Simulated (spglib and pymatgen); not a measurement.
Simulated powder pattern, Fe Kα, λ = 1.93735 Å (kinematic, ideal powder, no thermal factors, no anomalous dispersion; the 14 strongest lines at most, above 1 %, up to 2θ = 90°):

```csv
2θ (°),I/Imax (%)
10.32,27
20.73,22
21.48,22
27.37,22
30.96,40
34.95,27
36.15,30
37.36,91
37.73,100
39.90,41
42.17,42
45.37,21
52.04,26
59.45,34
```

Which structure gives this pattern?
A. La3Y(MnSi)4, P4mm (No. 99), a = b = 4.0005 Å, c = 15.1979 Å, α = β = γ = 90.00°
B. LaCe(MnSi)4, P4/mmm (No. 123), a = b = 3.9763 Å, c = 10.5213 Å, α = β = γ = 90.00°
C. La2Mn3FeSi4, P-4m2 (No. 115), a = b = 4.0175 Å, c = 10.5339 Å, α = β = γ = 90.00°
D. La4Mn5(Si2O11)2, C2/m (No. 12), a = 14.1589 Å, b = 5.6787 Å, c = 11.8172 Å, α = γ = 90.00°, β = 114.30°

D, La4Mn5(Si2O11)2, C2/m (No. 12), a = 14.1589 Å, b = 5.6787 Å, c = 11.8172 Å, α = γ = 90.00°, β = 114.30°

Other candidates: La3Y(MnSi)4, DFT-relaxed, Materials Project mp-1223332; LaCe(MnSi)4, DFT-relaxed, Materials Project mp-1222964; La2Mn3FeSi4, DFT-relaxed, Materials Project mp-1223242.

Structure: Materials Project mp-541464, relaxed with DFT. Analysis: spglib and pymatgen, 0.01 Å.
